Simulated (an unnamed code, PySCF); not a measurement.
FH₅O₂Si₂, SMILES O([SiH3])[Si@H](F)O. Atoms are numbered in the order given.

```xyz
10

O      1.7648    -0.1372    -1.4499
Si     0.2361    -0.4655    -0.9503
F      0.2158    -1.8052    -0.0316
O     -0.3555     0.7416    -0.0072
Si    -1.2130     1.0809     1.3830
H      2.4037     0.1784    -0.7998
H     -0.5824    -0.6973    -2.1468
H     -2.4418     0.2408     1.4513
H     -1.5886     2.5188     1.3479
H     -0.3664     0.8154     2.5798
```

Coordinates come from a B3LYP-D3(BJ)/def2-SVP optimisation. The structure was generated by enumeration; whether it is a known compound was not checked. Other conformers were not sampled.

Two levels are set side by side: PBE-D3(BJ)/def2-SVP (unnamed code) and B3LYP-D3(BJ)/def2-SVP (unnamed code). Each level has its own optimised geometry; the coordinates shown are those of the second. Frequencies come from the Hessian of PySCF at each geometry. Differences are taken from unrounded values.

```
quantity                            B3LYP-D3(BJ)
----------------------------------  ------------
mean bond length (Å)                       1.497
bond O1–Si2 (Å)                            1.641
bond Si2–F3 (Å)                            1.625
bond Si2–O4 (Å)                            1.642
bond O4–Si5 (Å)                            1.668
bond O1–H6 (Å)                             0.965
bond Si2–H7 (Å)                            1.468
bond Si5–H8 (Å)                            1.490
bond Si5–H9 (Å)                            1.487
bond Si5–H10 (Å)                           1.490
highest harmonic wavenumber (cm⁻¹)          3877
mean harmonic wavenumber (cm⁻¹)             1032
zero-point energy (kcal/mol)               35.42
```

What does PBE-D3(BJ) give, and how far is it from B3LYP-D3(BJ)? (An estimate is asked for; the answer gives what the named calculation found.)


```json
[
 {"quantity": "mean bond length (Å)", "PBE-D3(BJ)": "1.510", "PBE-D3(BJ) minus B3LYP-D3(BJ)": "0.013"},
 {"quantity": "bond O1–Si2 (Å)", "PBE-D3(BJ)": "1.654", "PBE-D3(BJ) minus B3LYP-D3(BJ)": "0.012"},
 {"quantity": "bond Si2–F3 (Å)", "PBE-D3(BJ)": "1.637", "PBE-D3(BJ) minus B3LYP-D3(BJ)": "0.013"},
 {"quantity": "bond Si2–O4 (Å)", "PBE-D3(BJ)": "1.658", "PBE-D3(BJ) minus B3LYP-D3(BJ)": "0.016"},
 {"quantity": "bond O4–Si5 (Å)", "PBE-D3(BJ)": "1.684", "PBE-D3(BJ) minus B3LYP-D3(BJ)": "0.015"},
 {"quantity": "bond O1–H6 (Å)", "PBE-D3(BJ)": "0.973", "PBE-D3(BJ) minus B3LYP-D3(BJ)": "0.009"},
 {"quantity": "bond Si2–H7 (Å)", "PBE-D3(BJ)": "1.482", "PBE-D3(BJ) minus B3LYP-D3(BJ)": "0.014"},
 {"quantity": "bond Si5–H8 (Å)", "PBE-D3(BJ)": "1.504", "PBE-D3(BJ) minus B3LYP-D3(BJ)": "0.014"},
 {"quantity": "bond Si5–H9 (Å)", "PBE-D3(BJ)": "1.499", "PBE-D3(BJ) minus B3LYP-D3(BJ)": "0.013"},
 {"quantity": "bond Si5–H10 (Å)", "PBE-D3(BJ)": "1.503", "PBE-D3(BJ) minus B3LYP-D3(BJ)": "0.013"},
 {"quantity": "highest harmonic wavenumber (cm⁻¹)", "PBE-D3(BJ)": "3768", "PBE-D3(BJ) minus B3LYP-D3(BJ)": "-109"},
 {"quantity": "mean harmonic wavenumber (cm⁻¹)", "PBE-D3(BJ)": "1000", "PBE-D3(BJ) minus B3LYP-D3(BJ)": "-32"},
 {"quantity": "zero-point energy (kcal/mol)", "PBE-D3(BJ)": "34.32", "PBE-D3(BJ) minus B3LYP-D3(BJ)": "-1.10"}
]
```

Exact exchange shortens and stiffens bonds; PBE has none. Differences between two approximate levels are no errors against the true value.
